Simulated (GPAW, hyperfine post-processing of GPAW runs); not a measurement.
# LiMnF3: isotropic lines and sites in a paramagnetic 7Li spectrum

Calculated values: DFT, revPBE+U, plane-wave PAW, GPAW setups, collinear spin, scalar-relativistic (GPAW), contact and point-dipole shifts scaled to 330 K with Θ = 0 K (a pure Curie law); spin-only moments, above the ordering temperature.

```xyz
10
Lattice="2.7310 -5.3970 0.0000 2.7310 5.3970 0.0000 0.0000 0.0000 5.4777" Properties=species:S:1:pos:R:3 pbc="T T T"
Mn    2.7310    4.4501    2.6847
Mn    2.7310   -4.4501    5.4235
F     1.3582   -0.0064    1.3091
F     2.7310    2.4995    2.6127
F     1.3582    0.0064    4.0479
F     4.1038   -0.0064    1.3091
F     2.7310   -2.4995    5.3516
F     4.1038    0.0064    4.0479
Li    2.7310    0.6838    2.6811
Li    2.7310   -0.6838    5.4200
```

7Li MAS at 4.7 T (77.8 MHz), 62.5 kHz, 330 K; contact and dipolar shift alone, no orbital or quadrupolar part; lines under 1.5 % of the strongest are left out. NMR lines, with heights relative to the strongest:

| position (ppm) | intensity |
| --- | --- |
| -1235.7 | 3.7 |
| -432.1 | 42 |
| 371.5 | 100 |
| 1175.0 | 23 |
| 1978.6 | 12 |

**Question.** Which lines are isotropic ones rather than spinning sidebands, and which Li atoms give them?

Sidebands are spaced by 804 ppm (the spinning rate over the resonance of 77.8 MHz). An isotropic line need not be the tallest: it is the area-weighted centre of its own family of sidebands, and the one that stays put when the rate is changed. Isotropic shifts: 371 ppm for atom 9 and the 1 atom equivalent to it (7 Mn through links of 98° (4), 134° (4) and 176° (1)), reduced anisotropy 1615 ppm.

Measured cost of this study's runs, whether or not they are used above (GPAW, SCF, LiMnF3, 10 atoms, k-mesh 4×4×4), all on 4 MPI ranks of Arm Neoverse V1, shared host:

| level | cutoff | runs | wall time |
| --- | --- | --- | --- |
| revPBE+U, spin-polarised | 500 eV | 4 | 64 to 84 s each |
| revPBE, spin-polarised | 500 eV | 1 | 72 s |
| LDA+U, spin-polarised | 500 eV | 1 | 75 s |
| revPBE+U, spin-polarised | 650 eV | 1 | 2.4 min |

[Logs are printed without paths, hosts, clocks, repeated set-up lines and the standing remarks that a program may print on its own settings, such as how far it seeks lower states.]

[Hosts, paths, dates, database ids (printed as entryN), source tags and the programs' standing remarks are cut or masked in the printed files.]
